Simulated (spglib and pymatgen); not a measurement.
Gd₂Hf₂O₇: one structure

Space group Fd-3m, origin choice 1 (No. 227); a = 10.5119 Å, b = 10.5119 Å, c = 10.5119 Å, α = 90.00°, β = 90.00°, γ = 90.00°

| atom | site | symmetry | x | y | z |
|---|---|---|---|---|---|
| Gd | 16d | .-3m | 0.6250 | 0.6250 | 0.6250 |
| Hf | 16c | .-3m | 0.1250 | 0.1250 | 0.1250 |
| O | 48f | 2.mm | 0.0000 | 0.0000 | 0.2105 |
| O | 8b | -43m | 0.5000 | 0.5000 | 0.5000 |

Question: Which lines does a powder of this crystal give with Cu Kα radiation (λ = 1.54184 Å)?

Answer: Simulated powder pattern, Cu Kα, λ = 1.54184 Å (kinematic, ideal powder, no thermal factors, no anomalous dispersion; the 30 strongest lines at most, above 1 %, up to 2θ = 90°):

| 2θ (°) | I/Imax (%) | hkl |
|---|---|---|
| 28.15 | 1.2 | (311) |
| 29.43 | 100 | (222) |
| 34.12 | 37 | (400) |
| 49.02 | 47 | (440) |
| 58.22 | 45 | (622) |
| 61.07 | 11 | (444) |
| 71.85 | 7.0 | (800) |
| 79.49 | 19 | (662) |
| 81.98 | 15 | (840) |

Structure: Materials Project mp-1190245, relaxed with DFT. By spglib and pymatgen, symprec 0.01 Å.
